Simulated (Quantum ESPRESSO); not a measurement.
**Input and output of a self-consistent single point for NaCl (Fm-3m, 2 atoms in the cell) (Quantum ESPRESSO)**

Method of the run: PBE, SSSP 1.1.2 efficiency (PBE) pseudopotentials (plane waves; Quantum ESPRESSO 7.5).

This input was run:

```fortran
&CONTROL
   calculation = 'scf'
   prefix = 'nacl'
   outdir = './tmp'
   pseudo_dir = './'
   tprnfor = .true.
   tstress = .true.
/
&SYSTEM
   ibrav = 2
   celldm(1) = 10.658055343
   nat = 2
   ntyp = 2
   ecutwfc = 40
   ecutrho = 320
   occupations = 'smearing'
   smearing = 'fermi-dirac'
   degauss = 0.00147
/
&ELECTRONS
   conv_thr = 1.0d-10
/
ATOMIC_SPECIES
Na    22.9898  na_pbe_v1.5.uspp.F.UPF
Cl    35.4500  cl_pbe_v1.4.uspp.F.UPF
ATOMIC_POSITIONS {crystal}
Na    0.000000000    0.000000000    0.000000000
Cl    0.500000000    0.500000000    0.500000000
K_POINTS {automatic}
10 10 10  0 0 0
```

Output (repeated stretches shortened):

```
     G-vector sticks info
     --------------------
     sticks:   dense  smooth     PW     G-vecs:    dense   smooth      PW
     Sum        1261     637    199                29363    10417    1837

     bravais-lattice index     =            2
     lattice parameter (alat)  =      10.6581  a.u.
     unit-cell volume          =     302.6732 (a.u.)^3
     number of atoms/cell      =            2
     number of atomic types    =            2
     number of electrons       =        16.00
     number of Kohn-Sham states=           12
     kinetic-energy cutoff     =      40.0000  Ry
     charge density cutoff     =     320.0000  Ry
     scf convergence threshold =      1.0E-10
     mixing beta               =       0.7000
     number of iterations used =            8  plain     mixing
     Exchange-correlation=  SLA  PW   PBX  PBC
                           (   1   4   3   4   0   0   0)

     crystal axes: (cart. coord. in units of alat)
               a(1) = (  -0.500000   0.000000   0.500000 )
               a(2) = (   0.000000   0.500000   0.500000 )
               a(3) = (  -0.500000   0.500000   0.000000 )

     reciprocal axes: (cart. coord. in units 2 pi/alat)
               b(1) = ( -1.000000 -1.000000  1.000000 )
               b(2) = (  1.000000  1.000000  1.000000 )
               b(3) = ( -1.000000  1.000000 -1.000000 )

     ./na_pbe_v1.5.uspp.F.UPF
     Pseudo is Ultrasoft, Zval =  9.0
     Using radial grid of  819 points,  5 beta functions with:
     Q(r) pseudized with  8 coefficients,  rinner =    1.250   1.250   1.250
                                                       1.250   1.250

     ./cl_pbe_v1.4.uspp.F.UPF
     Pseudo is Ultrasoft + core correction, Zval =  7.0
     Using radial grid of  909 points,  6 beta functions with:
     Q(r) pseudized with  8 coefficients,  rinner =    1.300   1.300   1.300
                                                       1.300   1.300

     atomic species   valence    mass     pseudopotential
     Na                9.00    22.98980     Na( 1.00)
     Cl                7.00    35.45000     Cl( 1.00)

     48 Sym. Ops., with inversion, found

   Cartesian axes

     site n.     atom                  positions (alat units)
         1        Na     tau(   1) = (   0.0000000   0.0000000   0.0000000  )
         2        Cl     tau(   2) = (  -0.5000000   0.5000000   0.5000000  )

     number of k points=    47  Fermi-Dirac smearing, width (Ry)=  0.0015
                       cart. coord. in units 2pi/alat
        k(    1) = (   0.0000000   0.0000000   0.0000000), wk =   0.0020000
        k(    2) = (  -0.1000000   0.1000000  -0.1000000), wk =   0.0160000
        k(    3) = (  -0.2000000   0.2000000  -0.2000000), wk =   0.0160000
   [... 44 lines left out ...]

     Dense  grid:    29363 G-vectors     FFT dimensions: (  45,  45,  45)

     Smooth grid:    10417 G-vectors     FFT dimensions: (  32,  32,  32)

     Initial potential from superposition of free atoms

     starting charge      15.9937, renormalised to      16.0000

     negative rho (up, down):  1.462E-02 0.000E+00

     Self-consistent Calculation

     iteration #  1     ecut=    40.00 Ry     beta= 0.70
     Davidson diagonalization with overlap
     ethr =  1.00E-02,  avg # of iterations =  5.8

     Threshold (ethr) on eigenvalues was too large:
     Diagonalizing with lowered threshold

     Davidson diagonalization with overlap
     ethr =  3.25E-04,  avg # of iterations =  2.4

     negative rho (up, down):  1.507E-02 0.000E+00

     total energy              =    -128.88826207 Ry
     estimated scf accuracy    <       0.04995034 Ry

     iteration #  2     ecut=    40.00 Ry     beta= 0.70
     Davidson diagonalization with overlap
     ethr =  3.12E-04,  avg # of iterations =  2.0

     negative rho (up, down):  1.448E-02 0.000E+00

     total energy              =    -128.90145596 Ry
     estimated scf accuracy    <       0.01005271 Ry

     iteration #  3     ecut=    40.00 Ry     beta= 0.70
     Davidson diagonalization with overlap
     ethr =  6.28E-05,  avg # of iterations =  2.5

     negative rho (up, down):  1.420E-02 0.000E+00

     total energy              =    -128.90342785 Ry
     estimated scf accuracy    <       0.00023248 Ry

   [... 4 blocks of this kind left out ...]

     iteration #  8     ecut=    40.00 Ry     beta= 0.70
     Davidson diagonalization with overlap
     ethr =  1.35E-12,  avg # of iterations =  4.7

     negative rho (up, down):  1.424E-02 0.000E+00

     total energy              =    -128.90346170 Ry
     estimated scf accuracy    <          1.7E-10 Ry

     iteration #  9     ecut=    40.00 Ry     beta= 0.70
     Davidson diagonalization with overlap
     ethr =  1.05E-12,  avg # of iterations =  2.0

     negative rho (up, down):  1.424E-02 0.000E+00

     End of self-consistent calculation

          k = 0.0000 0.0000 0.0000 (  1291 PWs)   bands (ev):

   -47.9179 -19.8323 -19.8323 -19.8323 -11.6615   0.9979   0.9979   0.9979
     6.1028  12.0379  12.0379  12.0379

          k =-0.1000 0.1000-0.1000 (  1297 PWs)   bands (ev):

   -47.9178 -19.8351 -19.8325 -19.8325 -11.6312   0.7517   0.9712   0.9712
     6.4328  11.6714  12.1686  12.1687

   [... 45 blocks of this kind left out ...]

     the Fermi energy is     3.9624 ev

!    total energy              =    -128.90346170 Ry
     estimated scf accuracy    <          2.0E-12 Ry
     smearing contrib. (-TS)   =       0.00000000 Ry
     internal energy E=F+TS    =    -128.90346170 Ry

     The total energy is F=E-TS. E is the sum of the following terms:
     one-electron contribution =     -81.63723615 Ry
     hartree contribution      =      45.44393561 Ry
     xc contribution           =     -23.90413703 Ry
     ewald contribution        =     -68.80602413 Ry

     convergence has been achieved in   9 iterations

     negative rho (up, down):  1.424E-02 0.000E+00

     Forces acting on atoms (cartesian axes, Ry/au):

     atom    1 type  1   force =    -0.00000000   -0.00000000   -0.00000000
     atom    2 type  2   force =     0.00000000    0.00000000    0.00000000

     Total force =     0.000000     Total SCF correction =     0.000000

     negative rho (up, down):  1.424E-02 0.000E+00
          total   stress  (Ry/bohr**3)                   (kbar)     P=        8.66
   0.00005889  -0.00000000  -0.00000000            8.66       -0.00       -0.00
  -0.00000000   0.00005889   0.00000000           -0.00        8.66        0.00
  -0.00000000   0.00000000   0.00005889           -0.00        0.00        8.66

   JOB DONE.
```

The run converged in 9 iterations.

The starting cell has typed, rounded lattice constants, without a prior relaxation at this level.
